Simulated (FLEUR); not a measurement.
# DyCuGe: cost and accuracy of the k mesh, part 2 of 4

Wanted: the cheapest choice of the k mesh that holds the magnetic results of DyCuGe.

FLEUR MaX-R8.1; PBE with U = 6 eV on Dy f; all-electron FLAPW, Dirac cores, scalar-relativistic bands.

So far, largest spin moment in the muffin-tin sphere (μB): step 2 (rung 1 (mesh 2×2×1), start ferro ++) 5.13; step 3 (rung 1 (mesh 2×2×1), start antiferro +-) 5.08.

## 4. Rung 2 (mesh 4×4×2), start ferro ++

The k list default-1 (kpts.xml, not shown) is a Γ-centred 4×4×2 mesh.

inp.xml reads:

```
<?xml version="1.0" encoding="UTF-8" standalone="no"?>
<fleurInput fleurInputVersion="0.39">
   <comment>
      DyCuGe
   </comment>
   <calculationSetup>
      <cutoffs Kmax="3.6" Gmax="10.8" GmaxXC="10.8" numbands="0"/>
      <scfLoop itmax="130" minDistance="0.0001" maxIterBroyd="15" imix="Anderson" alpha="0.05" precondParam="0.0" spinf="2.0" sdNocoIR="T"/>
      <coreElectrons ctail="T" frcor="F" kcrel="0" coretail_lmax="0"/>
      <xcFunctional name="pbe" relativisticCorrections="F"/>
      <magnetism jspins="2"/>
      <soc l_soc="F" theta="0.0" phi="0.0" spav="F"/>
      <expertModes spex="0" secvar="F"/>
      <geometryOptimization l_f="F" forcealpha="1.0" forcemix="BFGS" epsdisp="0.00001" epsforce="0.00001"/>
      <ldaU l_linMix="F" mixParam="0.05" spinf="1.0"/>
   </calculationSetup>
   <cell>
      <bzIntegration valenceElectrons="90.0" mode="hist" fermiSmearingEnergy="0.00183747">
         <kPointListSelection listName="default-1"/>
         <xi:include xmlns:xi="http://www.w3.org/2001/XInclude" href="kpts.xml"> </xi:include>
      </bzIntegration>
      <xi:include xmlns:xi="http://www.w3.org/2001/XInclude" href="sym.xml"> </xi:include>
      <bulkLattice scale="1.0">
         <bravaisMatrix>
            <row-1>    7.9974847314013351    -0.0000000000377945     0.0000000000000000</row-1>
            <row-2>   -3.9987423656817702     6.9260249437722736     0.0000000000000000</row-2>
            <row-3>    0.0000000000000000     0.0000000000000000    13.6121547025995202</row-3>
         </bravaisMatrix>
      </bulkLattice>
   </cell>
   <atomSpecies>
      <species name="Dysprosium5.001" element="Dy" atomicNumber="66">
         <mtSphere radius="2.8" gridPoints="925" logIncrement="0.014"/>
         <atomicCutoffs lmax="10" lnonsphr="8"/>
         <electronConfig flipSpins="F">
            <coreConfig>(1s1/2) (2s1/2) (2p1/2) (2p3/2) (3s1/2) (3p1/2) (3p3/2) (4s1/2) (3d3/2) (3d5/2) (4p1/2) (4p3/2) (4d3/2) (4d5/2)</coreConfig>
            <valenceConfig>(5s1/2) (5p1/2) (5p3/2) (6s1/2) (4f5/2) (4f7/2)</valenceConfig>
            <stateOccupation state="(4f5/2)" spinUp="3.0" spinDown="1.2857142857143"/>
            <stateOccupation state="(4f7/2)" spinUp="4.0" spinDown="1.7142857142857"/>
         </electronConfig>
         <energyParameters s="6" p="6" d="5" f="4"/>
         <ldaU l="3" U="6.0" J="0.0" l_amf="F"/>
         <lo type="SCLO" l="0" n="5" eDeriv="0"/>
         <lo type="SCLO" l="1" n="5" eDeriv="0"/>
      </species>
      <species name="Copper (Cu)" element="Cu" atomicNumber="29">
         <mtSphere radius="2.29" gridPoints="757" logIncrement="0.016"/>
         <atomicCutoffs lmax="8" lnonsphr="6"/>
         <electronConfig flipSpins="F">
            <coreConfig>(1s1/2) (2s1/2) (2p1/2) (2p3/2) (3s1/2) (3p1/2) (3p3/2)</coreConfig>
            <valenceConfig>(4s1/2) (3d3/2) (3d5/2)</valenceConfig>
            <stateOccupation state="(4s1/2)" spinUp="0.500000" spinDown="0.500000"/>
         </electronConfig>
         <energyParameters s="4" p="4" d="3" f="4"/>
      </species>
      <species name="Germanium (Ge)" element="Ge" atomicNumber="32">
         <mtSphere radius="2.29" gridPoints="757" logIncrement="0.016"/>
         <atomicCutoffs lmax="8" lnonsphr="6"/>
         <electronConfig flipSpins="F">
            <coreConfig>(1s1/2) (2s1/2) (2p1/2) (2p3/2) (3s1/2) (3p1/2) (3p3/2)</coreConfig>
            <valenceConfig>(4s1/2) (3d3/2) (3d5/2) (4p1/2) (4p3/2)</valenceConfig>
            <stateOccupation state="(4p1/2)" spinUp="0.333333" spinDown="0.333333"/>
            <stateOccupation state="(4p3/2)" spinUp="0.666667" spinDown="0.666667"/>
         </electronConfig>
         <energyParameters s="4" p="4" d="3" f="4"/>
      </species>
   </atomSpecies>
   <atomGroups>
      <atomGroup species="Dysprosium5.001">
         <relPos label="                   1">.0000000000 .0000000000 .2606871800</relPos>
         <relPos label="                   2">.0000000000 .0000000000 -.2393128200</relPos>
         <force calculate="T" relaxXYZ="TTT"/>
      </atomGroup>
      <atomGroup species="Copper (Cu)">
         <relPos label="                   3">1.000/3.000 -1.000/3.000 .0468191200</relPos>
         <relPos label="                   4">-1.000/3.000 1.000/3.000 -.4531808800</relPos>
         <force calculate="T" relaxXYZ="TTT"/>
      </atomGroup>
      <atomGroup species="Germanium (Ge)">
         <relPos label="                   5">-1.000/3.000 1.000/3.000 -.0151063000</relPos>
         <relPos label="                   6">1.000/3.000 -1.000/3.000 .4848937000</relPos>
         <force calculate="T" relaxXYZ="TTT"/>
      </atomGroup>
   </atomGroups>
   <output dos="F" band="F" slice="F">
      <bandDOS minEnergy="-.5*Htr" maxEnergy="0.5*Htr" sigma="0.015" storeEVData="T"/>
      <plotting iplot="0" polar="F">
         <plot TwoD="T" vec1="  1.0  0.0  0.0" vec2="  0.0  1.0  0.0" vec3="  0.0  0.0  1.0" zero="  0.0  0.0  0.0" file="plot"/>
      </plotting>
      <moessbauerParams electricFieldGradient="F" isomerShift="F" coreHyperfine="F" valenceHyperfine="F"/>
   </output>
</fleurInput>
```

crystal.txt reads:

```
DyCuGe
&input film=F cartesian=F /
4.23208666446  -0.00000000002  0.00000000000
-2.11604333222  3.66509456244  0.00000000000
0.00000000000  0.00000000000  7.20324206000
1.8897261246
1.0 1.0 1.0

6
66 0.00000000000  0.00000000000  0.26068718000 : 5.001
66 0.00000000000  0.00000000000  0.76068718000 : 5.001
29 0.33333333333  0.66666666667  0.04681912000
29 0.66666666667  0.33333333333  0.54681912000
32 0.66666666667  0.33333333333  0.98489370000
32 0.33333333333  0.66666666667  0.48489370000

&kpt div1=4 div2=4 div3=2 gamma=T /
```

Launch:

```
> OMP_NUM_THREADS=1 inpgen -f crystal.txt > inpgen.log  # inp.xml is then edited as shown
> OMP_NUM_THREADS=1 mpirun -n 8 fleur_MPI > fleur.log
```

Log:

```text
[banner, memory and clock lines left out]
Welcome to FLEUR        (www.flapw.de)
      MaX-Release 8.1          (www.max-centre.eu)

 ========== k-point set info ==========
 Selected k-point list: default-1
 k-point list type: mesh
 4 x 4 x 2
 Number of k points: 8

 [... set-up left out ...]
 Iteration:     1   Distance:      47.07145038 me/bohr^3
 Iteration:     2   Distance:      37.74507863 me/bohr^3
 Iteration:     3   Distance:      35.64368562 me/bohr^3
 Iteration:     4   Distance:      30.54076372 me/bohr^3
 Iteration:     5   Distance:      91.98060916 me/bohr^3
[...]
[... left out ...]
            <freeEnergy value="-31845.1197094737"/>
            <extrapolationTo0K value="-31845.1195733611"/>
         </totalEnergy>
         [... left out ...]
         <ldaUDensityMatrixConvergence>
            <distance spin="1" distance="0.000000"/>
            <distance spin="2" distance="0.000001"/>
         </ldaUDensityMatrixConvergence>
         <densityConvergence units="me/bohr^3">
            <chargeDensity spin="1" distance="0.0000569637"/>
            <chargeDensity spin="2" distance="0.0000531724"/>
            <overallChargeDensity distance="0.0000511616"/>
            <spinDensity distance="0.0000976054"/>
         </densityConvergence>
      </iteration>
```

The job ended after 47 s (8 MPI ranks of Arm Neoverse V2, shared host; peak memory 0.68 GiB).

This step gave:

| Quantity | Value |
| --- | --- |
| free energy | -866549.8525 eV |
| program's band gap on this mesh (in a metal only a level spacing) | 0.1426 eV |
| magnetization | 10.19 μB |
| final state | ferromagnetic |
| largest moment | 5.081 μB |

The largest moment moves by -0.05 μB from rung 1, at 3.4 times its CPU time.

## 5. Rung 2 (mesh 4×4×2), start antiferro +-

Changes to inp.xml since step 4:

```diff
@@ -45,2 +45,16 @@
       </species>
+      <species name="Dysprosium-5.001" element="Dy" atomicNumber="66">
+         <mtSphere radius="2.8" gridPoints="925" logIncrement="0.014"/>
+         <atomicCutoffs lmax="10" lnonsphr="8"/>
+         <electronConfig flipSpins="F">
+            <coreConfig>(1s1/2) (2s1/2) (2p1/2) (2p3/2) (3s1/2) (3p1/2) (3p3/2) (4s1/2) (3d3/2) (3d5/2) (4p1/2) (4p3/2) (4d3/2) (4d5/2)</coreConfig>
+            <valenceConfig>(5s1/2) (5p1/2) (5p3/2) (6s1/2) (4f5/2) (4f7/2)</valenceConfig>
+            <stateOccupation state="(4f5/2)" spinUp="1.2857142857143" spinDown="3.0"/>
+            <stateOccupation state="(4f7/2)" spinUp="1.7142857142857" spinDown="4.0"/>
+         </electronConfig>
+         <energyParameters s="6" p="6" d="5" f="4"/>
+         <ldaU l="3" U="6.0" J="0.0" l_amf="F"/>
+         <lo type="SCLO" l="0" n="5" eDeriv="0"/>
+         <lo type="SCLO" l="1" n="5" eDeriv="0"/>
+      </species>
       <species name="Copper (Cu)" element="Cu" atomicNumber="29">
@@ -70,2 +84,5 @@
          <relPos label="                   1">.0000000000 .0000000000 .2606871800</relPos>
+         <force calculate="T" relaxXYZ="TTT"/>
+      </atomGroup>
+      <atomGroup species="Dysprosium-5.001">
          <relPos label="                   2">.0000000000 .0000000000 -.2393128200</relPos>
@@ -75,2 +92,5 @@
          <relPos label="                   3">1.000/3.000 -1.000/3.000 .0468191200</relPos>
+         <force calculate="T" relaxXYZ="TTT"/>
+      </atomGroup>
+      <atomGroup species="Copper (Cu)">
          <relPos label="                   4">-1.000/3.000 1.000/3.000 -.4531808800</relPos>
@@ -80,2 +100,5 @@
          <relPos label="                   5">-1.000/3.000 1.000/3.000 -.0151063000</relPos>
+         <force calculate="T" relaxXYZ="TTT"/>
+      </atomGroup>
+      <atomGroup species="Germanium (Ge)">
          <relPos label="                   6">1.000/3.000 -1.000/3.000 .4848937000</relPos>
```

Changes to crystal.txt since step 4:

```diff
@@ -10,3 +10,3 @@
 66 0.00000000000  0.00000000000  0.26068718000 : 5.001
-66 0.00000000000  0.00000000000  0.76068718000 : 5.001
+66 0.00000000000  0.00000000000  0.76068718000 : -5.001
 29 0.33333333333  0.66666666667  0.04681912000
```

Log:

```text
[banner, memory and clock lines left out]
Welcome to FLEUR        (www.flapw.de)
      MaX-Release 8.1          (www.max-centre.eu)

 ========== k-point set info ==========
 Selected k-point list: default-1
 k-point list type: mesh
 4 x 4 x 2
 Number of k points: 8

 [... set-up left out ...]
 Iteration:     1   Distance:      47.01729695 me/bohr^3
 Iteration:     2   Distance:      37.72622484 me/bohr^3
 Iteration:     3   Distance:      35.69120076 me/bohr^3
 Iteration:     4   Distance:      30.59686841 me/bohr^3
 Iteration:     5   Distance:      90.43580163 me/bohr^3
[...]
</densityMatrixFor>
            <densityMatrixFor spin="2" atomType="2" uIndex="2" l="3" U="6.00000000" J="0.00000000">
               (+0.99801,+0.00000) (+0.00000,+0.00000) (+0.00000,+0.00000) (-0.00003,-0.00011) (+0.00000,+0.00000) (+0.00000,+0.00000) (-0.00018,+0.00000)
               (+0.00000,+0.00000) (+0.99827,+0.00000) (+0.00000,+0.00000) (+0.00000,+0.00000) (+0.00001,+0.00000) (+0.00000,+0.00000) (+0.00000,+0.00000)
               (+0.00000,+0.00000) (+0.00000,+0.00000) (+0.99864,+0.00000) (+0.00000,+0.00000) (+0.00000,+0.00000) (+0.00001,+0.00000) (+0.00000,+0.00000)
[... rest left out ...]
```

Wall time 68 s (8 MPI ranks); peak memory 0.91 GiB; 9.1 min of CPU time.

This step gave:

```
free energy                                                       : -866549.8374 eV
program's band gap on this mesh (in a metal only a level spacing) : 0.04075 eV
magnetization                                                     : 0 μB
final state                                                       : antiferromagnetic
largest moment                                                    : 5.070 μB
```

This start lies +7.6 meV a seeded atom from the first, a change of -28.9 meV since rung 1; its largest moment is 5.07 μB.

## 6. Rung 3 (mesh 6×6×6), start ferro ++

The k list default-1 (kpts.xml, not shown) is a Γ-centred 6×6×6 mesh.

Changes to inp.xml since step 5:

```diff
@@ -45,16 +45,2 @@
       </species>
-      <species name="Dysprosium-5.001" element="Dy" atomicNumber="66">
-         <mtSphere radius="2.8" gridPoints="925" logIncrement="0.014"/>
-         <atomicCutoffs lmax="10" lnonsphr="8"/>
-         <electronConfig flipSpins="F">
-            <coreConfig>(1s1/2) (2s1/2) (2p1/2) (2p3/2) (3s1/2) (3p1/2) (3p3/2) (4s1/2) (3d3/2) (3d5/2) (4p1/2) (4p3/2) (4d3/2) (4d5/2)</coreConfig>
-            <valenceConfig>(5s1/2) (5p1/2) (5p3/2) (6s1/2) (4f5/2) (4f7/2)</valenceConfig>
-            <stateOccupation state="(4f5/2)" spinUp="1.2857142857143" spinDown="3.0"/>
-            <stateOccupation state="(4f7/2)" spinUp="1.7142857142857" spinDown="4.0"/>
-         </electronConfig>
-         <energyParameters s="6" p="6" d="5" f="4"/>
-         <ldaU l="3" U="6.0" J="0.0" l_amf="F"/>
-         <lo type="SCLO" l="0" n="5" eDeriv="0"/>
-         <lo type="SCLO" l="1" n="5" eDeriv="0"/>
-      </species>
       <species name="Copper (Cu)" element="Cu" atomicNumber="29">
@@ -84,5 +70,2 @@
          <relPos label="                   1">.0000000000 .0000000000 .2606871800</relPos>
-         <force calculate="T" relaxXYZ="TTT"/>
-      </atomGroup>
-      <atomGroup species="Dysprosium-5.001">
          <relPos label="                   2">.0000000000 .0000000000 -.2393128200</relPos>
@@ -92,5 +75,2 @@
          <relPos label="                   3">1.000/3.000 -1.000/3.000 .0468191200</relPos>
-         <force calculate="T" relaxXYZ="TTT"/>
-      </atomGroup>
-      <atomGroup species="Copper (Cu)">
          <relPos label="                   4">-1.000/3.000 1.000/3.000 -.4531808800</relPos>
@@ -100,5 +80,2 @@
          <relPos label="                   5">-1.000/3.000 1.000/3.000 -.0151063000</relPos>
-         <force calculate="T" relaxXYZ="TTT"/>
-      </atomGroup>
-      <atomGroup species="Germanium (Ge)">
          <relPos label="                   6">1.000/3.000 -1.000/3.000 .4848937000</relPos>
```

Changes to crystal.txt since step 5:

```diff
@@ -10,3 +10,3 @@
 66 0.00000000000  0.00000000000  0.26068718000 : 5.001
-66 0.00000000000  0.00000000000  0.76068718000 : -5.001
+66 0.00000000000  0.00000000000  0.76068718000 : 5.001
 29 0.33333333333  0.66666666667  0.04681912000
@@ -16,2 +16,2 @@
 
-&kpt div1=4 div2=4 div3=2 gamma=T /
+&kpt div1=6 div2=6 div3=6 gamma=T /
```

Log:

```text
[banner, memory and clock lines left out]
Welcome to FLEUR        (www.flapw.de)
      MaX-Release 8.1          (www.max-centre.eu)

 ========== k-point set info ==========
 Selected k-point list: default-1
 k-point list type: mesh
 0 x 0 x 0
 Number of k points: 32

 [... set-up left out ...]
 Iteration:     1   Distance:      47.09570957 me/bohr^3
 Iteration:     2   Distance:      37.71699142 me/bohr^3
 Iteration:     3   Distance:      35.64571399 me/bohr^3
 Iteration:     4   Distance:      30.48260139 me/bohr^3
 Iteration:     5   Distance:      90.01642506 me/bohr^3
[...]
[... left out ...]
            <freeEnergy value="-31845.1192741059"/>
            <extrapolationTo0K value="-31845.1191719044"/>
         </totalEnergy>
         [... left out ...]
         <ldaUDensityMatrixConvergence>
            <distance spin="1" distance="0.000000"/>
            <distance spin="2" distance="0.000005"/>
         </ldaUDensityMatrixConvergence>
         <densityConvergence units="me/bohr^3">
            <chargeDensity spin="1" distance="0.0000270230"/>
            <chargeDensity spin="2" distance="0.0000769877"/>
            <overallChargeDensity distance="0.0000736188"/>
            <spinDensity distance="0.0000888537"/>
         </densityConvergence>
      </iteration>
```

Wall time 2.8 min (8 MPI ranks); peak memory 0.72 GiB; 23 min of CPU time.

Read from the output:

```
free energy                                                       : -866549.8406 eV
program's band gap on this mesh (in a metal only a level spacing) : 0.1533 eV
magnetization                                                     : 10.12 μB
final state                                                       : ferromagnetic
largest moment                                                    : 5.069 μB
```

The largest moment moves by -0.01 μB from rung 2, at 3.7 times its CPU time.

## 7. Rung 3 (mesh 6×6×6), start antiferro +-

Changes to inp.xml since step 6:

```diff
@@ -45,2 +45,16 @@
       </species>
+      <species name="Dysprosium-5.001" element="Dy" atomicNumber="66">
+         <mtSphere radius="2.8" gridPoints="925" logIncrement="0.014"/>
+         <atomicCutoffs lmax="10" lnonsphr="8"/>
+         <electronConfig flipSpins="F">
+            <coreConfig>(1s1/2) (2s1/2) (2p1/2) (2p3/2) (3s1/2) (3p1/2) (3p3/2) (4s1/2) (3d3/2) (3d5/2) (4p1/2) (4p3/2) (4d3/2) (4d5/2)</coreConfig>
+            <valenceConfig>(5s1/2) (5p1/2) (5p3/2) (6s1/2) (4f5/2) (4f7/2)</valenceConfig>
+            <stateOccupation state="(4f5/2)" spinUp="1.2857142857143" spinDown="3.0"/>
+            <stateOccupation state="(4f7/2)" spinUp="1.7142857142857" spinDown="4.0"/>
+         </electronConfig>
+         <energyParameters s="6" p="6" d="5" f="4"/>
+         <ldaU l="3" U="6.0" J="0.0" l_amf="F"/>
+         <lo type="SCLO" l="0" n="5" eDeriv="0"/>
+         <lo type="SCLO" l="1" n="5" eDeriv="0"/>
+      </species>
       <species name="Copper (Cu)" element="Cu" atomicNumber="29">
@@ -70,2 +84,5 @@
          <relPos label="                   1">.0000000000 .0000000000 .2606871800</relPos>
+         <force calculate="T" relaxXYZ="TTT"/>
+      </atomGroup>
+      <atomGroup species="Dysprosium-5.001">
          <relPos label="                   2">.0000000000 .0000000000 -.2393128200</relPos>
@@ -75,2 +92,5 @@
          <relPos label="                   3">1.000/3.000 -1.000/3.000 .0468191200</relPos>
+         <force calculate="T" relaxXYZ="TTT"/>
+      </atomGroup>
+      <atomGroup species="Copper (Cu)">
          <relPos label="                   4">-1.000/3.000 1.000/3.000 -.4531808800</relPos>
@@ -80,2 +100,5 @@
          <relPos label="                   5">-1.000/3.000 1.000/3.000 -.0151063000</relPos>
+         <force calculate="T" relaxXYZ="TTT"/>
+      </atomGroup>
+      <atomGroup species="Germanium (Ge)">
          <relPos label="                   6">1.000/3.000 -1.000/3.000 .4848937000</relPos>
```

Changes to crystal.txt since step 6:

```diff
@@ -10,3 +10,3 @@
 66 0.00000000000  0.00000000000  0.26068718000 : 5.001
-66 0.00000000000  0.00000000000  0.76068718000 : 5.001
+66 0.00000000000  0.00000000000  0.76068718000 : -5.001
 29 0.33333333333  0.66666666667  0.04681912000
```

Log:

```text
[banner, memory and clock lines left out]
Welcome to FLEUR        (www.flapw.de)
      MaX-Release 8.1          (www.max-centre.eu)

 ========== k-point set info ==========
 Selected k-point list: default-1
 k-point list type: mesh
 0 x 0 x 0
 Number of k points: 40

 [... set-up left out ...]
 Iteration:     1   Distance:      46.99238171 me/bohr^3
 Iteration:     2   Distance:      37.70597876 me/bohr^3
 Iteration:     3   Distance:      35.68654790 me/bohr^3
 Iteration:     4   Distance:      30.53260066 me/bohr^3
 Iteration:     5   Distance:      88.43329591 me/bohr^3
[...]
</densityMatrixFor>
            <densityMatrixFor spin="2" atomType="2" uIndex="2" l="3" U="6.00000000" J="0.00000000">
               (+0.99803,+0.00000) (+0.00000,+0.00000) (+0.00000,+0.00000) (-0.00001,-0.00013) (+0.00000,+0.00000) (+0.00000,+0.00000) (-0.00012,+0.00000)
               (+0.00000,+0.00000) (+0.99834,+0.00000) (+0.00000,+0.00000) (+0.00000,+0.00000) (-0.00001,+0.00000) (+0.00000,+0.00000) (+0.00000,+0.00000)
               (+0.00000,+0.00000) (+0.00000,+0.00000) (+0.99858,+0.00000) (+0.00000,+0.00000) (+0.00000,+0.00000) (-0.00001,+0.00000) (+0.00000,+0.00000)
[... rest left out ...]
```

It took 4 min on 8 MPI ranks; peak memory 0.96 GiB; 32 min of CPU time.

This step gave:

```yaml
free_energy: -866549.8311 eV
program_s_band_gap_on_this_mesh_in_a_metal_only_a_level_spacing: 7.40e-6 eV
magnetization: 0 μB
final_state: antiferromagnetic
largest_moment: 5.072 μB
```

This start lies +4.8 meV a seeded atom from the first, a change of -2.8 meV since rung 2; its largest moment is 5.07 μB.

[end of part 2 of 4]

[Logs and program files are shortened in this print: banners, set-up blocks, solver, clock and traceback lines can be left out without a mark of their own.]

[Logs are printed without paths, hosts, clocks, repeated set-up lines and the standing remarks that a program may print on its own settings, such as how far it seeks lower states.]

[Hosts, paths, dates, database ids (printed as entryN), source tags and the programs' standing remarks are cut or masked in the printed files.]

[Where a cell is said to come from a database of computed structures, the database is the Materials Project.]
